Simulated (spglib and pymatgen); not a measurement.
# RbNdTe2 structure problem

```
RbNdTe2
1.0
    2.32196     1.34059     8.52393
   -2.32196     1.34059     8.52393
    0.00000    -2.68117     8.52393
Rb Nd Te
1 1 2
Direct
  0.50000   0.50000   0.50000
  0.00000   0.00000   0.00000
  0.26446   0.26446   0.26446
  0.73554   0.73554   0.73554
```

Task: Give the reciprocal lattice vectors (with 2π) and the volume of the Brillouin zone.

Result: rows in 1/Å:
```
 1.3530   0.7811   0.2457
-1.3530   0.7811   0.2457
 0.0000  -1.5623   0.2457
```

Zone volume 1.558 Å⁻³.

Task: Reduce the Γ-centred 12×12×12 Monkhorst–Pack mesh by symmetry and time reversal: how many points are left?

Result: 189 of 1728.

Coordinates from mp-5808 of the Materials Project (computed, not measured). Worked out with spglib and pymatgen to 0.01 Å.
